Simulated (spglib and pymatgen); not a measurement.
Film: Ba(Cu2As)2, R-3m, hexagonal axes (No. 166), a = b = 4.2278 Å, c = 24.7525 Å, α = β = 90.00°, γ = 120.00°.

Substrate: AlN, P6₃mc (No. 186), a = b = 3.1286 Å, c = 5.0170 Å, α = β = 90.00°, γ = 120.00°; face (100).

Question: How well do low-index faces of Ba(Cu2As)2 match AlN (100)? Give a small common cell within about 3 % in length and 1 % in angle.

Answer: This is not unique; one that fits is lattice matching after Zur and McGill, cells up to 250 Å², about 3 % in length and 1 % in angle, strain as put on the film; geometry alone, chemistry at the interface ignored.

| film face | film meshes | substrate meshes | area (Å²) | side 1 (Å) | side 2 (Å) | angle (°) | strain 1 (%) | strain 2 (%) |
|---|---|---|---|---|---|---|---|---|
| (001) | 12 | 12 | 188.4 | 12.51 | 15.05 | 90.0 | -1.3 | +2.8 |
| (100) | none | – | – | – | – | – | – | – |
| (110) | none | – | – | – | – | – | – | – |
| (012) | 6 | 14 | 219.7 | 11.83 | 19.43 | 73.0 | -2.0 | +2.4 |

AlN: Structure: Materials Project mp-661, relaxed with DFT.

The structure is the DFT-relaxed one (GGA, GGA+U or r2SCAN) of Materials Project entry mp-16052. (spglib and pymatgen; tolerance 0.01 Å.)
